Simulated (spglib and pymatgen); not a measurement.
## BaO in P6₃mc

```cif
data_Ba2O2
_chemical_formula_sum 'Ba2 O2'
_space_group_name_H-M_alt 'P63mc'
_space_group_IT_number 186
_space_group_name_Hall 'P 6c -2c'
_cell_length_a 4.36116
_cell_length_b 4.36116
_cell_length_c 6.60558
_cell_angle_alpha 90.000
_cell_angle_beta 90.000
_cell_angle_gamma 120.000
loop_
_atom_site_label
_atom_site_type_symbol
_atom_site_symmetry_multiplicity
_atom_site_Wyckoff_symbol
_atom_site_fract_x
_atom_site_fract_y
_atom_site_fract_z
_atom_site_occupancy
Ba1 Ba 2 b 0.66667 0.33333 0.48997 1
O1 O 2 b 0.33333 0.66667 0.38503 1
```

Question: Describe the stacking of atomic layers parallel to (100) and the surface mesh of an ideal cut.

Answer: Surface mesh 4.361 Å × 6.606 Å, angle 90.0°, area 28.81 Å². The stacking repeats (up to a lateral shift) every 3.777 Å. Layers (atoms within 0.1 Å grouped), per mesh:

```tsv
layer	height (Å)	atoms	formal charge	gap to next (Å)
1	0.00	Ba O	0	1.26
2	1.26	Ba O	0	2.52
```

With formal charges Ba +2, O -2: every layer is neutral, Tasker type I (non-polar).

The structure is the DFT-relaxed one (GGA, GGA+U or r2SCAN) of Materials Project entry mp-1178514. By spglib and pymatgen, symprec 0.01 Å.
